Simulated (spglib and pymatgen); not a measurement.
NiSe$_{2}$ structure problem

An unreduced description of a crystal follows.

```yaml
crystal:
  lattice:
    - [-4.89218, 0.00000, 0.00000]
    - [0.00000, -5.98868, -3.64991]
    - [4.89218, -5.98868, 3.64991]
  atoms:
    - { symbol: Ni, position: [0.05027, 0.71937, 0.39108] }
    - { symbol: Ni, position: [0.55027, 0.21937, 0.89108] }
    - { symbol: Ni, position: [0.55027, 0.21937, 0.39108] }
    - { symbol: Ni, position: [0.05027, 0.71937, 0.89108] }
    - { symbol: Se, position: [0.56796, 0.03092, 0.20263] }
    - { symbol: Se, position: [0.94486, 0.40782, 0.07953] }
    - { symbol: Se, position: [0.06796, 0.53092, 0.70263] }
    - { symbol: Se, position: [0.65568, 0.53092, 0.20263] }
    - { symbol: Se, position: [0.15568, 0.03092, 0.70263] }
    - { symbol: Se, position: [0.53258, 0.40782, 0.57953] }
    - { symbol: Se, position: [0.44486, 0.90782, 0.57953] }
    - { symbol: Se, position: [0.03258, 0.90782, 0.07953] }
```

Find the space group, the conventional cell and the occupied Wyckoff positions.

Orthorhombic, point group mmm, Pearson symbol oP6; the primitive cell holds 6 atoms. Sites, in one of the equivalent choices of origin:

Space group Pnnm (No. 58); a = 4.892 Å, b = 5.989 Å, c = 3.650 Å, α = 90.00°, β = 90.00°, γ = 90.00°

```tsv
atom	site	symmetry	x	y	z
Ni	2a	..2/m	0.0000	0.0000	0.0000
Se	4g	..m	0.2061	0.3769	0.0000
```

Coordinates from mp-1071078 of the Materials Project (computed, not measured). Worked out with spglib and pymatgen to 0.01 Å.
